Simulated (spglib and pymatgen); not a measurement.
# Nd2Fe17N3 structure problem

A powder of Nd$_{2}$Fe$_{17}$N$_{3}$ is trigonal.

Simulated powder pattern, Cu Kα, λ = 1.54184 Å (kinematic, ideal powder, no thermal factors, no anomalous dispersion; the 18 strongest lines at most, above 1 %, up to 2θ = 90°):

```
2θ (°)  I/Imax (%)
------  ----------
29.57           38
30.86           12
32.10           15
35.59           38
37.23           30
41.33           79
41.82          100
42.79           20
43.26           49
46.93           19
60.26           20
61.00           28
61.37           19
68.19           13
75.37           17
76.37           14
78.36           16
89.80           13
```

**Question.** Index the lines and give the lattice centring and cell parameters.

**Answer.** Centring R, a = b = 8.737 Å, c = 12.549 Å, α = β = 90.00°, γ = 120.00°. Lines: 29.57° (1 1 -2 3), 30.86° (1 0 -1 4), 32.10° (2 1 -3 1), 35.59° (3 0 -3 0), 37.23° (0 2 -2 4), 41.33° (2 2 -4 0), 41.82° (3 0 -3 3)+(0 3 -3 3), 42.79° (2 1 -3 4), 43.26° (0006)+(2 0 -2 5), 46.93° (2 2 -4 3), 60.26° (1 4 -5 3)+(4 1 -5 3), 61.00° (3 2 -5 4)+(2 1 -3 7), 61.37° (2 2 -4 6), 68.19° (3 3 -6 3)+(1 2 -3 8), 75.37° (6 0 -6 0), 76.37° (3 2 -5 7)+(5 1 -6 4), 78.36° (3 0 -3 9)+(0 3 -3 9), 89.80° (4 4 -8 0)+(2 0 -2 11). The structure behind the pattern has space group R-3m, hexagonal axes (No. 166); the lines alone need not fix it.

The structure is the DFT-relaxed one (GGA, GGA+U or r2SCAN) of Materials Project entry mp-4383. Analysis: spglib and pymatgen, 0.01 Å.
